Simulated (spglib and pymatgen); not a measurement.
Space group Pm-3m (No. 221); a = 3.8168 Å, b = 3.8168 Å, c = 3.8168 Å, α = 90.00°, β = 90.00°, γ = 90.00°

| atom | site | symmetry | x | y | z |
|---|---|---|---|---|---|
| V | 1a | m-3m | 0.0000 | 0.0000 | 0.0000 |
| Ir | 3c | 4/mm.m | 0.0000 | 0.5000 | 0.5000 |

In a 2×2×2 supercell of the conventional cell, repeated periodically, the V atom at (0.0000, 0.0000, 0.0000) of the first cell is replaced by Sc; no atom relaxes.

Problem. What space group results, and how do the sites split?

Solution. Cubic, point group m-3m (order 48, from 48), Pearson symbol cP32. Sites in one of the equivalent settings:

Space group Pm-3m (No. 221); a = 7.6336 Å, b = 7.6336 Å, c = 7.6336 Å, α = 90.00°, β = 90.00°, γ = 90.00°

| atom | site | symmetry | x | y | z |
|---|---|---|---|---|---|
| Sc | 1a | m-3m | 0.0000 | 0.0000 | 0.0000 |
| V | 3d | 4/mm.m | 0.0000 | 0.0000 | 0.5000 |
| V | 3c | 4/mm.m | 0.0000 | 0.5000 | 0.5000 |
| V | 1b | m-3m | 0.5000 | 0.5000 | 0.5000 |
| Ir | 12i | m.m2 | 0.0000 | 0.2500 | 0.2500 |
| Ir | 12j | m.m2 | 0.2500 | 0.2500 | 0.5000 |

Coordinates from mp-1082 of the Materials Project (computed, not measured). (spglib and pymatgen; tolerance 0.01 Å.)
